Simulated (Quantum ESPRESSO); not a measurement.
Rb2NaScI6, space group Fm-3m (No. 225):

```
CELL_PARAMETERS angstrom
      0.00000     5.97350     5.97350
      5.97350     0.00000     5.97350
      5.97350     5.97350     0.00000
ATOMIC_POSITIONS crystal
  Rb 0.75000 0.75000 0.75000
  Rb 0.25000 0.25000 0.25000
  Na 0.50000 0.50000 0.50000
  Sc 0.00000 0.00000 0.00000
  I  0.75889 0.24111 0.24111
  I  0.24111 0.75889 0.75889
  I  0.24111 0.75889 0.24111
  I  0.75889 0.24111 0.75889
  I  0.24111 0.24111 0.75889
  I  0.75889 0.75889 0.24111
```
The cell comes from the Materials Project (a computed structure). It is Rb2NaScI6 in Fm-3m; whether this form has been observed was not checked. Stability against distortions was not tested. The run has no spin polarisation.

```json
[
 {"site": "Rb", "Wyckoff letter": "c", "site symmetry": "-43m"},
 {"site": "Na", "Wyckoff letter": "b", "site symmetry": "m-3m"},
 {"site": "Sc", "Wyckoff letter": "a", "site symmetry": "m-3m"},
 {"site": "I", "Wyckoff letter": "e", "site symmetry": "4mm"}
]
```

Cores are frozen. I had no test against all-electron runs. Spin–orbit coupling is left out, a limit on I.

**Question.** Where does symmetry force the field gradient to vanish or to be axial, and what does a PBE PAW density (pw.x of a modified build of Quantum ESPRESSO, JTH datasets) with the all-electron reconstruction of Petrilli and co-workers give?

**Answer.** 
| site | by symmetry | Vzz (a.u.) | η_Q |
|---|---|---|---|
| Rb | vanishes (cubic site) | 0 | – |
| Na | vanishes (cubic site) | 0 | – |
| Sc | vanishes (cubic site) | 0 | – |
| I | axial, η = 0 (an axis of order 3 or more) | 2.171 | 0.00 |
